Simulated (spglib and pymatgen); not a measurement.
**Li2CoCl4 in Cmmm**

Space group Cmmm (No. 65); a = 7.238 Å, b = 9.831 Å, c = 3.589 Å, α = β = γ = 90.00°

| atom | site | symmetry | x | y | z |
|---|---|---|---|---|---|
| Li | 4f | ..2/m | 0.2500 | 0.2500 | 0.5000 |
| Co | 2a | mmm | 0.0000 | 0.0000 | 0.0000 |
| Cl | 4h | 2mm | 0.2713 | 0.5000 | 0.5000 |
| Cl | 4i | m2m | 0.0000 | 0.2335 | 0.0000 |

Task: What layers does a cut along (001) meet, and what is the surface unit cell?

Result: Surface mesh 6.104 Å × 6.104 Å, angle 107.3°, area 35.58 Å². The stacking repeats (up to a lateral shift) every 3.589 Å. Layers (atoms within 0.1 Å grouped), per mesh:

```json
[
 {"layer": "1", "height (Å)": "0.00", "atoms": "Cl2 Co", "formal charge": "0", "gap to next (Å)": "1.79"},
 {"layer": "2", "height (Å)": "1.79", "atoms": "Cl2 Li2", "formal charge": "0", "gap to next (Å)": "1.79"}
]
```

With formal charges Li +1, Co +2, Cl -1: every layer is neutral, Tasker type I (non-polar).

Structure: Materials Project mp-22980, relaxed with DFT. By spglib and pymatgen, symprec 0.01 Å.
